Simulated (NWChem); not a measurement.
Isomers of C$_{2}$H$_{8}$Si$_{2}$, each optimised at B3LYP/6-31G* with NWChem, gas phase unless a solvent is named. Flexible species stand in one conformer each, which need not be the lowest. Pople sets run with spherical d functions. Relative energies count from the lowest isomer at each level and are electronic, without zero-point energy, on those geometries.

A: [SiH2]1C[SiH2]C1
B: C1C[SiH2][SiH2]1
C: C=C([SiH3])[SiH3]
D: C=C[SiH2][SiH3]

| quantity | A | B | C | D |
|---|---|---|---|---|
| relative energy, B3LYP/def2-TZVP (kcal/mol) | 0.0 | 16.8 | 20.5 | 20.0 |
| relative energy, LDA (Slater exchange, VWN5)/def2-TZVP (kcal/mol) | 0.0 | 14.7 | 31.4 | 29.8 |
| highest harmonic frequency (cm⁻¹), B3LYP/6-31G* | 3141 | 3110 | 3186 | 3218 |
| SMD solvation free energy in toluene, B3LYP/6-31G* (kcal/mol) | -1.4 | -1.7 | -0.7 | -1.1 |
